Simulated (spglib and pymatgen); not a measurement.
Zr3(Cu2Ge)2: a form to analyse

Zr3(Cu2Ge)2: hexagonal, a = 6.4050 Å, b = 6.4050 Å, c = 4.0045 Å, α = 90.00°, β = 90.00°, γ = 120.00°.

Q: Give the spacings of the planes (1 -2 2) and (323) and the angle between them.

A: d(1 -2 2) = 1.698 Å, d(323) = 0.921 Å, angle between normals 64.4°; both lie in the zone [-10 3 8].

Q: Compute d for (3 2 -1) and (211) and their interplanar angle.

A: d(3 2 -1) = 1.213 Å, d(211) = 1.857 Å, angle between normals 45.5°; both lie in the zone [3 -5 -1].

Q: Compute d for (023) and (1 0 -1) and their interplanar angle.

A: d(023) = 1.203 Å, d(1 0 -1) = 3.247 Å, angle between normals 127.1°; both lie in the zone [-2 3 -2].

Coordinates from mp-15985 of the Materials Project (computed, not measured). By spglib and pymatgen, symprec 0.01 Å.
